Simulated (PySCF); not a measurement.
Gas-phase reaction: 4 GeH3F → GeH4 + 4 F + Ge3H8

Method: PySCF energies plus ideal-gas RRHO corrections (1 bar). † marks an energy on the PBE0/def2-TZVP geometry and frequencies; other levels use their own. MP2 freezes the core. 6-31G* has spherical d functions here. Open shells (unrestricted): F (multiplicity 2); the rest are closed-shell singlets. Spin-orbit splitting is ignored; it lowers the true energy and changes the entropy of F. B3LYP is the form with VWN-RPA correlation. Ge: all electrons, no relativistic terms. MP2 isn't extrapolated to the basis-set limit.

| level | ΔH°(298 K), kJ |
|---|---|
| B3LYP/6-31G* | 1476 |
| B3LYP/def2-TZVP† | 1513 |
| BLYP/def2-TZVP† | … |
| HF/def2-TZVP† | 1072 |
| MP2/def2-TZVPP† | … |
| LDA/def2-TZVP† | 1794 |
| ωB97X-V/def2-TZVP† | … |

Q: Fill in the missing entries.

A: 
- BLYP/def2-TZVP†, ΔH°(298 K), kJ: 1559
- MP2/def2-TZVPP†, ΔH°(298 K), kJ: 1599
- ωB97X-V/def2-TZVP†, ΔH°(298 K), kJ: 1524
